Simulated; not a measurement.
Defect migration in fcc Al: Mn-vacancy pair (Mn on one host Al site, one Al site vacant), neutral cell. The step: direct exchange of Mn with the vacancy (Mn-vacancy distance between ideal sites 2.86 Å throughout); the atom moves 3.13 Å along (0.00, 0.55, 0.55) of the unit cell; the moving atom starts with neighbours Al at 2.70, 4 Al at 2.74, 6 Al at 2.79 Å and ends with Al at 2.70, 4 Al at 2.74, 6 Al at 2.79 Å. DFT values are from the program (plane-wave PAW, 420 eV unless said) in a cell of 32 host sites, spin-polarised, static, with no finite-size correction. The spin state grew from a typed start, and others were not tried. Forms of the defect that were not tried may lie lower. For the PBE band: the saddle point's order was not checked, and it lies on a symmetry element of the cell, where a band can be held.

```tsv
Level	Forward barrier (eV)	Cost of the band or of the saddle's single point
CHGNet universal potential (has no charge state), its own band	0.54	-
PBE, a 3×3×3 k-point mesh shifted by half a step, band relaxed	1.13	roughly 80 core-minutes
PBE, a 5×5×5 k-point mesh shifted by half a step, same geometries	1.03	about 20 core-minutes (a rough figure)
```

The program is a code for electronic structure.
